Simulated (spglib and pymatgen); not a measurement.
## YCoNi in Imma

Space group Imma (No. 74); a = 5.0284 Å, b = 5.0583 Å, c = 7.1877 Å, α = 90.00°, β = 90.00°, γ = 90.00°

```json
[
 {"atom": "Y", "site": "4e", "symmetry": "mm2", "x": "0.0000", "y": "0.7500", "z": "0.1240"},
 {"atom": "Co", "site": "4c", "symmetry": ".2/m.", "x": "0.2500", "y": "0.2500", "z": "0.2500"},
 {"atom": "Ni", "site": "4b", "symmetry": "2/m..", "x": "0.0000", "y": "0.0000", "z": "0.5000"}
]
```

Expand the sites to the full conventional cell.

12 atoms, in fractional coordinates:

```csv
atom,x,y,z
Y,0.0000,0.2500,0.8760
Y,0.0000,0.7500,0.1240
Y,0.5000,0.2500,0.6240
Y,0.5000,0.7500,0.3760
Co,0.2500,0.2500,0.2500
Co,0.2500,0.7500,0.7500
Co,0.7500,0.2500,0.2500
Co,0.7500,0.7500,0.7500
Ni,0.0000,0.0000,0.5000
Ni,0.0000,0.5000,0.5000
Ni,0.5000,0.0000,0.0000
Ni,0.5000,0.5000,0.0000
```

The structure is the DFT-relaxed one (GGA, GGA+U or r2SCAN) of Materials Project entry mp-1215957. Worked out with spglib and pymatgen to 0.01 Å.
